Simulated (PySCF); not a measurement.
Gas-phase reaction: BHCl2 + H2 ⇌ BH + 2 HCl

Computed with PySCF (xtb for GFN2) and rigid-rotor harmonic-oscillator thermochemistry at 1 bar. † marks an energy on the PBE0/def2-TZVP geometry and frequencies; other levels use their own. MP2 and CCSD(T) freeze the core. 6-31G* has spherical d functions here. All species are closed-shell singlets. MP2 isn't extrapolated to the basis-set limit; its ΔH°(298 K) is 557.3 kJ in def2-SVP and 537.3 kJ in def2-TZVPP. CCSD(T) isn't extrapolated to the basis-set limit; its ΔH°(298 K) is 514.6 kJ in def2-SVP and 494.1 kJ in def2-TZVPP. The harmonic model lacks anharmonicity and excited electronic states, which grow with temperature; levels with a mode under 35 cm⁻¹ are left out.

```
level                ΔE electronic, kJ  ΔH°(298 K), kJ  ΔS°(298 K), J/K  ΔG°(1400 K), kJ
-------------------  -----------------  --------------  ---------------  ---------------
CCSD(T)/def2-TZVPP†                504             494              147              290
GFN2-xTB                           568             561              144              364
HF/6-31G*                          512             501              148              296
MP2/def2-SVP†                      567             557              147              353
PBE/def2-SVP                       585             576              147              372
PBE0/def2-SVP†                     577             567              147              363
PBE0/def2-TZVP                     554             544              147              340
ωB97M-V/def2-TZVP†                 535             525              147              320
ωB97X-V/def2-TZVP†                 540             529              147              325
```
ΔH° is lowest at CCSD(T)/def2-TZVPP† and highest at PBE/def2-SVP. No reference value is set beside these.
